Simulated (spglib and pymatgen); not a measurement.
# Rb(BH)$_{6}$ in Fm-3

```cif
data_H48B48Rb8
_chemical_formula_sum 'Rb8 B48 H48'
_space_group_name_H-M_alt 'Fm-3'
_space_group_IT_number 202
_space_group_name_Hall '-F 2 2 3'
_cell_length_a 10.87971
_cell_length_b 10.87971
_cell_length_c 10.87971
_cell_angle_alpha 90.000
_cell_angle_beta 90.000
_cell_angle_gamma 90.000
loop_
_atom_site_label
_atom_site_type_symbol
_atom_site_symmetry_multiplicity
_atom_site_Wyckoff_symbol
_atom_site_fract_x
_atom_site_fract_y
_atom_site_fract_z
_atom_site_occupancy
Rb1 Rb 8 c 0.25000 0.25000 0.25000 1
B1 B 48 h 0.00000 0.13215 0.08139 1
H1 H 48 h 0.00000 0.22642 0.13827 1
```

What layers does a cut along (111) meet, and what is the surface unit cell?

Surface mesh 7.693 Å × 7.693 Å, angle 120.0°, area 51.25 Å². The stacking repeats (up to a lateral shift) every 6.281 Å. Layers (atoms within 0.1 Å grouped), per mesh:

```csv
layer,height (Å),atoms,gap to next (Å)
1,0.00,H3,0.72
2,0.72,Rb,0.23
3,0.95,B3,0.79
4,1.74,H3,0.23
5,1.97,B3,0.64
6,2.61,B3,0.23
7,2.84,H3,0.79
8,3.63,B3,0.23
9,3.86,Rb,0.72
10,4.58,H3,1.70
```

Structure: Materials Project mp-24123, relaxed with DFT. Analysis: spglib and pymatgen, 0.01 Å.
